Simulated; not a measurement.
# Deformation potentials of CF (chair-type functionalised monolayer) by GW, part 3 of 4

Wanted: gap changes of CF (chair-type functionalised monolayer) under several strains (per length; ions relaxed at each).

A semilocal functional, HSE06 and G0W0, plane waves, PAW. Known limits of the many-body steps: not at the basis limit; coarse mesh for a sheet; bindings not settled in the k mesh.

So far. Step 13 (Biaxial in xy -1.0 %: PBE): The gap is direct, at Γ. Step 14 (Biaxial in xy -1.0 %: G0W0): The gap on the mesh goes from 3.17 eV to 6.73 eV, a correction of +3.56 eV. Between the two edge states, bare exchange in place of the xc potential would open the gap by 10.21 eV, and correlation takes back 6.66 eV.

## (15) Biaxial in xy -1.0 %: excitons

This step: Bethe-Salpeter equation with static RPA screening on PBE, plane waves, PAW; PAW set soft_1.

File input.yaml:

```yaml
crystal:
  lattice:
    - [2.5799855119, 0.0, 0.0]
    - [-1.289992756, 2.2343329947, 0.0]
    - [0.0, 0.0, 29.7]
  atoms:
    - { symbol: C, position: [0.3333333333, 0.6666666667, 0.5083071457] }
    - { symbol: C, position: [0.6666666667, 0.3333333333, 0.4916928543] }
    - { symbol: F, position: [0.3333333333, 0.6666666667, 0.5545384164] }
    - { symbol: F, position: [0.6666666667, 0.3333333333, 0.4454615836] }
  periodic: [true, true, false]
kpoints:
  mp_grid: { grid: [12, 12, 1] }
hamiltonian:
  xc: pbe
  pseudopotentials: { kind: paw, paw: { folder: soft_1 } }
scf:
  occupations: { method: fixed }
gw:
  n_empty_bands: 80
  ecut_chi: 90
  qp_bands: [v1, c1]
  qp_kpoints: []
  bse:
    transition_bands: [v2, c2]
    qp_source: scissors
    spin: singlet
    broadening: 0.05
    e_max: 9
    de: 0.1
    n_excitons: 12
    scissors: 3.555
```

Command:

```sh
dft run input.yaml --threads 4 --pin off --max-ram 17510MiB --backend cpu --events-out ev --progress --plain --runs-dir out
```

Numbers of over 12 decimals in the logs are rounded to 6 here.

Log:

```text
[...]
Crystal: 4 atoms, lattice volume = 171.207 Å³
Basis set: ecut = 420 eV, 3417 PW (Γ)
Bands: 15, of which v1, the nominal top of the filled ones, is band 11 counted from 1 (10 counted from 0)
Symmetry: 12 space group operations
[...]
k-points: 19 of 144
[...]
k-point 18: bands = [... 7 lower, -12.7535, -11.3882, -11.3882, -10.7475, 1.2151, 1.2151, 3.2785, 5.0853]
  ° read free of the cell's end (the report's vacuum.weakly_bound_levels)
--- G₀W₀: static screening alone, 144 q-points, 80 empty bands' worth ---
[...]
no quasiparticle row is asked (gw.qp_kpoints: []): no self-energy is formed
[...]
direct gap over the transition bands E_g = 6.7304 eV
[...]
solver: dense (580 poles)
[...]
[key lines of the parts left out:]
SCF converged after 7 iterations
Free energy (F): -2116.309026 eV
Fermi energy:    -7.684728 eV
```

Elapsed: 29 s, on 4 threads of Arm Neoverse V2, shared host; peak memory 0.73 GiB; 1.8 min of CPU time.

Numbers from this step:

```
lowest singlet exciton                                         : 4.784 eV
binding of the lowest state below the direct gap               : 1.946 eV
first strong exciton (over a fiftieth of the strongest listed) : 4.784 eV
direct gap of the transition levels                            : 6.730 eV
transitions in the window                                      : 580
```

The lowest singlet stands at 4.784 eV, 1.946 eV under the least direct gap on its mesh.

## (16) Biaxial in xy -1.0 %: HSE06

This step: DFT, HSE06, plane waves, PAW; PAW set soft_1.

File input.yaml:

```yaml
crystal:
  lattice:
    - [2.5799855119, 0.0, 0.0]
    - [-1.289992756, 2.2343329947, 0.0]
    - [0.0, 0.0, 29.7]
  atoms:
    - { symbol: C, position: [0.3333333333, 0.6666666667, 0.5083071457] }
    - { symbol: C, position: [0.6666666667, 0.3333333333, 0.4916928543] }
    - { symbol: F, position: [0.3333333333, 0.6666666667, 0.5545384164] }
    - { symbol: F, position: [0.6666666667, 0.3333333333, 0.4454615836] }
  periodic: [true, true, false]
kpoints:
  mp_grid: { grid: [9, 9, 1] }
  band_path:
    path: [[0.0, 0.0, 0.0], [0.5, 0.0, 0.0], [0.3333333333, 0.3333333333, 0.0]]
    npoints: 1
hamiltonian:
  xc: hse06
  pseudopotentials: { kind: paw, paw: { folder: soft_1 } }
scf:
  occupations: { method: fixed }
  n_extra_bands: 5
output:
  eigenvalues: true
```

Log:

```text
[...]
Crystal: 4 atoms, lattice volume = 171.207 Å³
Basis set: ecut = 420 eV, 3417 PW (Γ)
Bands: 16, of which v1, the nominal top of the filled ones, is band 11 counted from 1 (10 counted from 0)
Symmetry: 12 space group operations
[...]
k-points: 12 of 81
[...]
SCF iter   5: F=-2116.314161 eV  HF=-2116.314199 eV  |F-HF|=3.82e-5  |Δ(HF+E_count)|=   1.75e-4  Δρ=3.46e-4  dr2=1.13e-4  ethr=1.23e-5  ⟨swp⟩=3.2  Hψ=497  notcnv=0  defer=3
[...]
k-point 0: bands = [... 7 lower, -12.6670, -12.6670, -8.8927, -8.8927, -3.9603, -0.1626, -0.0652, 0.4348, ... 1 higher]
  k-point 1: bands = [... 7 lower, -12.8883, -12.7223, -9.7998, -9.2357, -3.3369, 0.1645, 0.2805, 0.5859, ... 1 higher]
  k-point 2: bands = [... 7 lower, -13.3814, -12.8761, -11.4470, -9.8778, -2.4253, 0.6729, 1.2804, 1.5372, ... 1 higher]
  k-point 11: bands = [... 7 lower, -14.7691, -13.2199, -13.2199, -12.5256, 2.2911, 2.2911, 4.0507, 6.2339, ... 1 higher]
  the weakly bound empty levels are not read free of the cell's end (exact_exchange)
[key lines of the parts left out:]
Free energy (F): -2115.970437 eV
Fermi energy:    -8.892665 eV
```

Elapsed: 31 s, on 4 threads; peak memory 2.5 GiB; 1.9 min of CPU time.

This step gave:

```
gap                             : 4.932 eV
valence top at                  : Γ
conduction bottom at            : Γ
least direct gap                : 4.932 eV
ionisation potential (top face) : 8.893 eV
electron affinity (top face)    : 3.960 eV
```

The gap stands +1.76 eV against PBE.

## (17) Uniaxial along x +2.0 %: relaxing the ions

This step: DFT, PBE, plane waves, PAW; PAW set soft_1.

The cell differs from the one that the last finished run ended in (a 2.580 → 2.658 Å, b 2.580 → 2.619 Å, γ 120.0 → 120.5°).

File input.yaml:

```yaml
crystal:
  lattice:
    - [2.6581668911, 0.0, 0.0]
    - [-1.3290834456, 2.2569020149, 0.0]
    - [0.0, 0.0, 29.7]
  atoms:
    - { symbol: C, position: [0.3333333333, 0.6666666667, 0.5082876469] }
    - { symbol: C, position: [0.6666666667, 0.3333333333, 0.4917123531] }
    - { symbol: F, position: [0.3333333333, 0.6666666667, 0.5545079199] }
    - { symbol: F, position: [0.6666666667, 0.3333333333, 0.4454920801] }
  periodic: [true, true, false]
kpoints:
  mp_grid: { grid: [9, 9, 1] }
hamiltonian:
  xc: pbe
  pseudopotentials: { kind: paw, paw: { folder: soft_1 } }
scf:
  occupations: { method: fermi_dirac, width: 0.02 }
relax:
  f_tol: 0.01
```

Log:

```text
[...]
Crystal: 4 atoms, lattice volume = 178.177 Å³
Basis set: ecut = 420 eV, 3577 PW (Γ), exchange–correlation on 36×36×400 points (8 copies of the dense FFT grid, shifted against one another)
Bands: 15, of which v1, the nominal top of the filled ones, is band 11 counted from 1 (10 counted from 0)
Symmetry: 4 space group operations
[...]
k-points: 25 of 81
[...]
F+E_penalty+E_count = -2116.30243719 eV   max|allowed force component| = 5.368e-3 eV/Å
  cell:  # Å, volume = 178.1769 Å³
    - [2.6581668911, 2.944486515455684e-11, 0.0]
    - [-1.329083445575, 2.256902, 0.0]
    - [0.0, 0.0, 29.7]
  atoms:
    - { symbol: C, position: [0.333325, 0.666650, 0.508275] }
    - { symbol: C, position: [0.666675, 0.333350, 0.491725] }
    - { symbol: F, position: [0.333286, 0.666572, 0.554480] }
    - { symbol: F, position: [0.666714, 0.333428, 0.445520] }
[key lines of the parts left out:]
SCF converged after 2 iterations
Free energy (F): -2116.302437 eV
Fermi energy:    -6.111506 eV
```

The job ended after 2.1 s (4 threads; peak memory 0.43 GiB; 7.4 s of CPU time).

Hardly anything moved in the relaxation; the energy changed by under 0.2 meV an atom.

## (18) Uniaxial along x +2.0 %: PBE

File input.yaml:

```yaml
crystal:
  lattice:
    - [2.6581668911, 0.0, 0.0]
    - [-1.3290834456, 2.2569020149, 0.0]
    - [0.0, 0.0, 29.7]
  atoms:
    - { symbol: C, position: [0.3333248243, 0.6666496485, 0.5082752444] }
    - { symbol: C, position: [0.6666751757, 0.3333503515, 0.4917247556] }
    - { symbol: F, position: [0.3332862227, 0.6665724455, 0.5544796368] }
    - { symbol: F, position: [0.6667137773, 0.3334275545, 0.4455203632] }
  periodic: [true, true, false]
kpoints:
  mp_grid: { grid: [9, 9, 1] }
  band_path:
    path: [[0.0, 0.0, 0.0], [0.5, 0.0, 0.0], [0.3333333333, 0.3333333333, 0.0]]
    npoints: 1
hamiltonian:
  xc: pbe
  pseudopotentials: { kind: paw, paw: { folder: soft_1 } }
scf:
  occupations: { method: fermi_dirac, width: 0.02 }
  n_extra_bands: 5
output:
  eigenvalues: true
  forces: true
  stress: true
  write_density: true
  write_potential: true
  elf: true
  volumetric_format: npy
```

Log:

```text
[...]
Crystal: 4 atoms, lattice volume = 178.177 Å³
Basis set: ecut = 420 eV, 3577 PW (Γ), exchange–correlation on 36×36×400 points (8 copies of the dense FFT grid, shifted against one another)
Bands: 16, of which v1, the nominal top of the filled ones, is band 11 counted from 1 (10 counted from 0)
Symmetry: 4 space group operations
[...]
k-points: 25 of 81
[...]
k-point 1: bands = [... 7 lower, -11.0533, -10.9719, -8.4444, -8.0430, -3.9364, -0.4424 (-0.4424°), 0.0671, 0.1557, ... 1 higher]
  k-point 2: bands = [... 7 lower, -11.5047, -11.1060, -9.7938, -8.5600, -3.1103, -0.3331 (-0.3331°), 1.0616 (1.0593°), 1.3776, ... 1 higher]
  k-point 24: bands = [... 7 lower, -12.1333, -11.6352, -10.7098, -9.8351, -0.9035, 1.9713, 2.7974 (2.7974°), 2.8974, ... 1 higher]
  ° read free of the cell's end (the report's vacuum.weakly_bound_levels)
[key lines of the parts left out:]
SCF converged after 7 iterations
Free energy (F): -2116.302437 eV
Fermi energy:    -6.111316 eV
P = ½ c Tr σ = -2.3878 N/m
```

Wall time 2 s (4 threads); peak memory 0.44 GiB; 7.2 s of CPU time.

Numbers from this step:

* gap: 3.192 eV
* valence top at: Γ
* conduction bottom at: Γ
* least direct gap: 3.192 eV
* ionisation potential (top face): 7.708 eV
* electron affinity (top face): 4.516 eV

The gap is direct, at Γ.

## (19) Uniaxial along x +2.0 %: G0W0

This step: G0W0 on PBE, plane waves, PAW; PAW set soft_1.

input.yaml, the sections that differ from step 18:

```yaml
kpoints:
  mp_grid: { grid: [6, 6, 1] }
scf:
  occupations: { method: fixed }
gw:
  n_empty_bands: 184
  ecut_chi: 60.0
  qp_bands: [v2, c2]
  qp_kpoints: band_edges
  screening: { model: contour_deformation }
# crystal, hamiltonian: as in step 18
# output: removed
```

Log:

```text
[...]
Crystal: 4 atoms, lattice volume = 178.177 Å³
Basis set: ecut = 420 eV, 3577 PW (Γ)
Bands: 15, of which v1, the nominal top of the filled ones, is band 11 counted from 1 (10 counted from 0)
Symmetry: 4 space group operations
[...]
k-points: 13 of 36
[...]
3    13      0.8751   -12.7789    -4.7621   -20.3613  0.8209     3.8486     3.6954  root ?
     4    10     -9.1592   -27.7255     4.0689   -21.8659  0.8180   -10.9883   -10.9498  root
     4    11     -8.2165   -26.6973     3.5911   -21.5969  0.8247    -9.7488    -9.7257  root
     4    12     -3.4483   -11.1072    -3.6205   -17.0088  0.8443    -1.1071    -1.1672  root
     4    13     -0.3124    -9.0043    -3.7951   -15.0507  0.8442     1.9972     1.9389  root
[key lines of the parts left out:]
SCF converged after 7 iterations
Free energy (F): -2116.297945 eV
Fermi energy:    -7.707184 eV
```

Wall time 27 s (4 threads); peak memory 0.78 GiB; 99 s of CPU time.

This step gave:

```
bands summed                                 : 195
plane waves in the screening matrix          : 199
G0W0 gap on the mesh                         : 6.637 eV
k of the valence top                         : 0, 0, 0
k of the conduction bottom                   : 0, 0, 0
starting gap on the mesh                     : 3.192 eV
least direct G0W0 gap on the computed points : 6.637 eV
```

The gap on the mesh goes from 3.19 eV to 6.64 eV, a correction of +3.44 eV. Between the two edge states, bare exchange in place of the xc potential would open the gap by 10.11 eV, and correlation takes back 6.67 eV.

## (20) Uniaxial along x +2.0 %: excitons

This step: Bethe-Salpeter equation with static RPA screening on PBE, plane waves, PAW; PAW set soft_1.

input.yaml, the sections that differ from step 19:

```yaml
kpoints:
  mp_grid: { grid: [12, 12, 1] }
gw:
  n_empty_bands: 83
  ecut_chi: 90
  qp_bands: [v1, c1]
  qp_kpoints: []
  bse:
    transition_bands: [v2, c2]
    qp_source: scissors
    spin: singlet
    broadening: 0.05
    e_max: 9
    de: 0.1
    n_excitons: 12
    scissors: 3.445
# crystal, hamiltonian, scf: as in step 19
```

Log:

```text
[...]
Crystal: 4 atoms, lattice volume = 178.177 Å³
Basis set: ecut = 420 eV, 3577 PW (Γ)
Bands: 15, of which v1, the nominal top of the filled ones, is band 11 counted from 1 (10 counted from 0)
Symmetry: 4 space group operations
[...]
k-points: 43 of 144
[...]
k-point 42: bands = [... 7 lower, -12.3674, -11.6241, -10.9136, -10.1058, -0.3317, 2.0586, 3.2096, 3.2387]
  ° read free of the cell's end (the report's vacuum.weakly_bound_levels)
--- G₀W₀: static screening alone, 144 q-points, 83 empty bands' worth ---
[...]
no quasiparticle row is asked (gw.qp_kpoints: []): no self-energy is formed
[...]
direct gap over the transition bands E_g = 6.6374 eV
[...]
solver: dense (576 poles)
[...]
[key lines of the parts left out:]
SCF converged after 7 iterations
Free energy (F): -2116.302695 eV
Fermi energy:    -7.708036 eV
```

Run time: 80 s. Hardware: 4 threads; peak memory 0.94 GiB; 5.1 min of CPU time.

This step gave:

```
lowest singlet exciton                                         : 4.722 eV
binding of the lowest state below the direct gap               : 1.915 eV
first strong exciton (over a fiftieth of the strongest listed) : 4.722 eV
direct gap of the transition levels                            : 6.637 eV
transitions in the window                                      : 576
```

The lowest singlet stands at 4.722 eV, 1.915 eV under the least direct gap on its mesh.

## (21) Uniaxial along x +2.0 %: HSE06

This step: DFT, HSE06, plane waves, PAW; PAW set soft_1.

File input.yaml:

```yaml
crystal:
  lattice:
    - [2.6581668911, 0.0, 0.0]
    - [-1.3290834456, 2.2569020149, 0.0]
    - [0.0, 0.0, 29.7]
  atoms:
    - { symbol: C, position: [0.3333248243, 0.6666496485, 0.5082752444] }
    - { symbol: C, position: [0.6666751757, 0.3333503515, 0.4917247556] }
    - { symbol: F, position: [0.3332862227, 0.6665724455, 0.5544796368] }
    - { symbol: F, position: [0.6667137773, 0.3334275545, 0.4455203632] }
  periodic: [true, true, false]
kpoints:
  mp_grid: { grid: [9, 9, 1] }
  band_path:
    path: [[0.0, 0.0, 0.0], [0.5, 0.0, 0.0], [0.3333333333, 0.3333333333, 0.0]]
    npoints: 1
hamiltonian:
  xc: hse06
  pseudopotentials: { kind: paw, paw: { folder: soft_1 } }
scf:
  occupations: { method: fixed }
  n_extra_bands: 5
output:
  eigenvalues: true
```

Log:

```text
[...]
Crystal: 4 atoms, lattice volume = 178.177 Å³
Basis set: ecut = 420 eV, 3577 PW (Γ)
Bands: 16, of which v1, the nominal top of the filled ones, is band 11 counted from 1 (10 counted from 0)
Symmetry: 4 space group operations
[...]
k-points: 25 of 81
[...]
SCF iter   5: F=-2116.308162 eV  HF=-2116.308178 eV  |F-HF|=1.59e-5  |Δ(HF+E_count)|=   1.78e-4  Δρ=2.86e-4  dr2=7.00e-5  ethr=1.21e-5  ⟨swp⟩=3.3  Hψ=997  notcnv=0  defer=7
[...]
k-point 0: bands = [... 7 lower, -12.8491, -12.7791, -8.9430, -8.9015, -3.9825, -0.1729, -0.0995, -0.0199, ... 1 higher]
  k-point 1: bands = [... 7 lower, -12.9648, -12.9015, -9.7689, -9.2872, -3.3725, 0.0571, 0.2074, 0.4420, ... 1 higher]
  k-point 2: bands = [... 7 lower, -13.3757, -13.0495, -11.3635, -9.9298, -2.5284, 0.2927, 1.2317, 1.4779, ... 1 higher]
  k-point 24: bands = [... 7 lower, -14.0834, -13.4737, -12.4804, -11.4734, -0.0596, 2.8078, 3.5625, 3.7569, ... 1 higher]
  the weakly bound empty levels are not read free of the cell's end (exact_exchange)
[key lines of the parts left out:]
Free energy (F): -2115.923468 eV
Fermi energy:    -8.901509 eV
```

It took 53 s on 4 threads; peak memory 4.1 GiB; 3.3 min of CPU time.

Numbers from this step:

```yaml
gap: 4.919 eV
valence_top_at: Γ
conduction_bottom_at: Γ
least_direct_gap: 4.919 eV
ionisation_potential_top_face: 8.901 eV
electron_affinity_top_face: 3.982 eV
```

The gap stands +1.73 eV against PBE.

## (22) Uniaxial along y -1.0 %: relaxing the ions

This step: DFT, PBE, plane waves, PAW; PAW set soft_1.

The cell differs from the one that the last finished run ended in (a 2.658 → 2.606 Å, b 2.619 → 2.587 Å, γ 120.5 → 120.2°).

File input.yaml:

```yaml
crystal:
  lattice:
    - [2.6060459717, 0.0, 0.0]
    - [-1.3030229859, 2.2343329947, 0.0]
    - [0.0, 0.0, 29.7]
  atoms:
    - { symbol: C, position: [0.3333333333, 0.6666666667, 0.5082876469] }
    - { symbol: C, position: [0.6666666667, 0.3333333333, 0.4917123531] }
    - { symbol: F, position: [0.3333333333, 0.6666666667, 0.5545079199] }
    - { symbol: F, position: [0.6666666667, 0.3333333333, 0.4454920801] }
  periodic: [true, true, false]
kpoints:
  mp_grid: { grid: [9, 9, 1] }
hamiltonian:
  xc: pbe
  pseudopotentials: { kind: paw, paw: { folder: soft_1 } }
scf:
  occupations: { method: fermi_dirac, width: 0.02 }
relax:
  f_tol: 0.01
```

Log:

```text
[...]
Crystal: 4 atoms, lattice volume = 172.936 Å³
Basis set: ecut = 420 eV, 3457 PW (Γ), exchange–correlation on 36×36×400 points (8 copies of the dense FFT grid, shifted against one another)
Bands: 15, of which v1, the nominal top of the filled ones, is band 11 counted from 1 (10 counted from 0)
Symmetry: 4 space group operations
[...]
k-points: 25 of 81
[...]
F+E_penalty+E_count = -2116.31421496 eV   max|allowed force component| = 7.972e-3 eV/Å
  cell:  # Å, volume = 172.9364 Å³
    - [2.6060459717, 2.915913514620313e-11, 0.0]
    - [-1.303022985875, 2.234333, 0.0]
    - [0.0, 0.0, 29.7]
  atoms:
    - { symbol: C, position: [0.333307, 0.666614, 0.508298] }
    - { symbol: C, position: [0.666693, 0.333386, 0.491702] }
    - { symbol: F, position: [0.333316, 0.666633, 0.554523] }
    - { symbol: F, position: [0.666684, 0.333367, 0.445477] }
[key lines of the parts left out:]
SCF converged after 4 iterations
Free energy (F): -2116.314215 eV
Fermi energy:    -6.095280 eV
```

Run time: 1.6 s. Hardware: 4 threads; peak memory 0.42 GiB; 5.6 s of CPU time.

No atom moved by 0.005 Å in the relaxation.

## (23) Uniaxial along y -1.0 %: PBE

File input.yaml:

```yaml
crystal:
  lattice:
    - [2.6060459717, 0.0, 0.0]
    - [-1.3030229859, 2.2343329947, 0.0]
    - [0.0, 0.0, 29.7]
  atoms:
    - { symbol: C, position: [0.3333067791, 0.6666135582, 0.508297529] }
    - { symbol: C, position: [0.6666932209, 0.3333864418, 0.491702471] }
    - { symbol: F, position: [0.3333163462, 0.6666326923, 0.5545234521] }
    - { symbol: F, position: [0.6666836538, 0.3333673077, 0.4454765479] }
  periodic: [true, true, false]
kpoints:
  mp_grid: { grid: [9, 9, 1] }
  band_path:
    path: [[0.0, 0.0, 0.0], [0.5, 0.0, 0.0], [0.3333333333, 0.3333333333, 0.0]]
    npoints: 1
hamiltonian:
  xc: pbe
  pseudopotentials: { kind: paw, paw: { folder: soft_1 } }
scf:
  occupations: { method: fermi_dirac, width: 0.02 }
  n_extra_bands: 5
output:
  eigenvalues: true
  forces: true
  stress: true
```

Log:

```text
[...]
Crystal: 4 atoms, lattice volume = 172.936 Å³
Basis set: ecut = 420 eV, 3457 PW (Γ), exchange–correlation on 36×36×400 points (8 copies of the dense FFT grid, shifted against one another)
Bands: 16, of which v1, the nominal top of the filled ones, is band 11 counted from 1 (10 counted from 0)
Symmetry: 4 space group operations
[...]
k-points: 25 of 81
[...]
k-point 1: bands = [... 7 lower, -10.9846, -10.8494, -8.4399, -8.0037, -3.9247, -0.2385 (-0.2387°), 0.0986 (0.0934°), 0.2935, ... 1 higher]
  k-point 2: bands = [... 7 lower, -11.4965, -10.9909, -9.8280, -8.5258, -3.0632, -0.0631 (-0.0631°), 1.1067 (1.1042°), 1.4155, ... 1 higher]
  k-point 24: bands = [... 7 lower, -12.1546, -11.6854, -10.7435, -9.8694, -0.9093, 2.1482, 2.9801 (2.9801°), 3.1619, ... 1 higher]
  ° read free of the cell's end (the report's vacuum.weakly_bound_levels)
[key lines of the parts left out:]
SCF converged after 7 iterations
Free energy (F): -2116.314215 eV
Fermi energy:    -6.094922 eV
P = ½ c Tr σ = 1.3525 N/m
```

Elapsed: 1.9 s, on 4 threads; peak memory 0.42 GiB.

Numbers from this step:

```yaml
gap: 3.173 eV
valence_top_at: Γ
conduction_bottom_at: Γ
least_direct_gap: 3.173 eV
ionisation_potential_top_face: 7.683 eV
electron_affinity_top_face: 4.510 eV
```

The gap is direct, at Γ.

[end of part 3 of 4]

[Paths, hosts, dates, memory and timing lines, banners, echoed tables and standing remarks are left out of the program output.]

[Logs are printed without paths, hosts, clocks, repeated set-up lines and the standing remarks that a program may print on its own settings, such as how far it seeks lower states.]

[Runs of the session that timed out or met a known fault of the program may be left out.]

[Cells called generated may have been cut or substituted from an entry of the Crystallography Open Database or the Materials Project.]

[Hosts, paths, dates, database ids (printed as entryN), source tags and the programs' standing remarks are cut or masked in the printed files.]
